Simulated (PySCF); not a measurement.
Gas-phase reaction: 3 CH2FCF3 + 4 CH2 → 4 CF3 + 2 C3H7 (i-propyl)

Method: PySCF energies plus ideal-gas RRHO corrections (1 bar). † marks an energy on the PBE0/def2-TZVP geometry and frequencies; other levels use their own. MP2 freezes the core. 6-31G* has spherical d functions here. Open shells (unrestricted): CH2 (multiplicity 3), CF3 (multiplicity 2), C3H7 (i-propyl) (multiplicity 2); the rest are closed-shell singlets. B3LYP is the form with VWN-RPA correlation. MP2 isn't extrapolated to the basis-set limit; its ΔH°(298 K) is -521.3 kJ in def2-SVP and -521.0 kJ in def2-TZVPP. The harmonic model lacks anharmonicity and excited electronic states, which grow with temperature; levels with a mode under 35 cm⁻¹ are left out. Internal rotation in CH2FCF3, C3H7 (i-propyl) is treated as a harmonic vibration of one conformer, which makes the entropy rough.

ΔH° and ΔS° at 298 K: B3LYP/6-31G* -613 kJ, -88 J/K; HF/def2-TZVP† -311 kJ, -84 J/K; MP2/def2-TZVPP† -521 kJ, -84 J/K.

**Question.** With the heat capacities included, give log10 K (1 bar) at 600, 800, 1200, 1600, 2000 K from B3LYP/6-31G*, HF/def2-TZVP†, MP2/def2-TZVPP†.

**Answer.** 
```csv
T (K),B3LYP/6-31G*,HF/def2-TZVP†,MP2/def2-TZVPP†
600,48.4,22.4,40.6
800,34.8,15.4,29.0
1200,21.2,8.3,17.4
1600,14.4,4.8,11.7
2000,10.4,2.8,8.2
```
